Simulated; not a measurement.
**Converging the k-point mesh: ZnF2 (Cmm2, 6 atoms in the cell)**

```yaml
crystal:
  lattice:
    - [4.67650, 0.00000, 0.00000]
    - [0.00000, 4.67650, 0.00000]
    - [0.00000, 0.00000, 3.11435]
  atoms:
    - { symbol: Zn, position: [0.00000, 0.00000, 0.01605] }
    - { symbol: Zn, position: [0.50000, 0.50000, 0.50000] }
    - { symbol: F, position: [0.30300, 0.30300, 0.00000] }
    - { symbol: F, position: [0.80300, 0.19700, 0.50000] }
    - { symbol: F, position: [0.19700, 0.80300, 0.50000] }
    - { symbol: F, position: [0.69700, 0.69700, 0.00000] }
```

Level of theory: PBE, PAW files (plane waves).

Base settings: basis.ecutwfc = 30.9 Ry; kpoints.mp_grid.grid = 5 5 8; hamiltonian.xc = pbe; hamiltonian.pseudopotentials = {kind: paw} (the program's default PAW files); scf.occupations.method = fermi_dirac; scf.occupations.width = 0.0007 Ry.

The second cell is the first with its lattice scaled by 0.98.

Only quantities that move along the ladder and can be compared are tabulated.

The count of work is k-points × plane waves × bands × iterations; it is no time. Core times come from one kind of shared machine, to one figure; runs under 30 s give none.

The starting cell has typed, rounded lattice constants, without a prior relaxation at this level. Its lattice was rescaled by up to half a per cent. One atom was moved a little off its site on purpose. In the base run, with a pressure of about 9 GPa the cell is away from its equilibrium volume at this level. The program's pressure includes its estimate of the finite-basis (Pulay) stress.

```csv
kpoints.mp_grid.grid,free energy less the last step's (meV/atom),energy of the compressed cell less the first (meV/atom),pressure (GPa),largest difference of a force vector from the last step's (eV/Å),gap on the mesh (eV),count of work / last,core time / last (rough)
1 1 2,71.90,54.08,8.55,0.129,3.583,0.0026,–
2 2 2,29.15,57.32,9.10,0.044,3.598,0.0078,–
2 2 3,3.31,54.82,8.62,0.002,3.602,0.0078,–
3 3 4,0.28,54.92,8.58,0.000,3.603,0.016,–
3 3 5,0.10,54.90,8.58,0.000,3.603,0.016,–
4 4 5,-0.01,54.95,8.58,0.000,3.603,0.027,–
4 4 6,0.04,54.93,8.58,0.000,3.603,0.036,–
5 5 7,-0.02,54.96,8.58,0.000,3.603,0.047,–
5 5 8,0.01,54.96,8.58,0.000,3.603,0.059,–
6 6 8,0.00,54.97,8.58,0.000,3.603,0.085,–
6 6 9,0.01,54.98,8.58,0.000,3.603,0.085,–
7 7 10,-0.01,54.98,8.58,0.000,3.603,0.12,–
8 8 11,-0.01,54.99,8.58,0.000,3.603,0.16,–
8 8 12,-0.01,54.98,8.58,0.000,3.603,0.19,–
9 9 14,0.00,54.98,8.58,0.000,3.603,0.26,–
10 10 15,0.00,54.96,8.58,0.000,3.603,0.32,0.3
11 11 17,0.00,54.97,8.58,0.000,3.603,0.42,0.4
13 13 19,0.00,54.97,8.58,0.000,3.603,0.64,0.6
14 14 21,0.00,54.96,8.58,0.000,3.603,0.82,0.8
15 15 23,0.00,54.97,8.58,0.000,3.603,1.0,1
```

Coarsest kpoints.mp_grid.grid that holds the pressure within 0.05 GPa of the last step, with all finer ones: 2 2 3, at 0.0078 of the last step's count of work; the step before is off by 0.52 GPa.

Coarsest kpoints.mp_grid.grid that holds the free energy within 1 meV/atom of the last step, with all finer ones: 3 3 4, at 0.016 of the last step's count of work; the step before is off by 3.3 meV/atom.

Coarsest kpoints.mp_grid.grid that holds the energy of the compressed cell less the first within 2 meV/atom of the last step, with all finer ones: 2 2 3, at 0.0078 of the last step's count of work; the step before is off by 2.3 meV/atom.

The energy difference between the two cells stays within 1 meV/atom of the last step's from 2 2 3 on, the total only from 3 3 4 on: much of the error is common to both cells and cancels.

Keys are those of the program.
